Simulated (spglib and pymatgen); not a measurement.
Space group P-43m (No. 215); a = b = c = 6.6634 Å, α = β = γ = 90.00°

```csv
atom,site,symmetry,x,y,z
Li,3d,-42.m,0.0000,0.0000,0.5000
Li,1a,-43m,0.0000,0.0000,0.0000
Mg,1b,-43m,0.5000,0.5000,0.5000
Mg,3c,-42.m,0.0000,0.5000,0.5000
H,12i,..m,0.2476,0.2476,0.5072
H,12i,..m,0.0065,0.2496,0.2496
Ir,4e,.3m,0.2568,0.2568,0.2568
```

Question: Do the factor-group analysis of the Γ-point phonons.

Answer: Point group -43m, 36 atoms in the primitive cell, 108 modes. Γ = 5A1 + 2A2 + 7E + 11T1 + 18T2. Acoustic: T2. IR active: 17T2. Raman active: 5A1 + 7E + 17T2. Silent: 2A2 + 11T1. (Labels as in phonopy's character tables, standard setting.)

Coordinates from mp-866640 of the Materials Project (computed, not measured). Analysis: spglib and pymatgen, 0.01 Å.
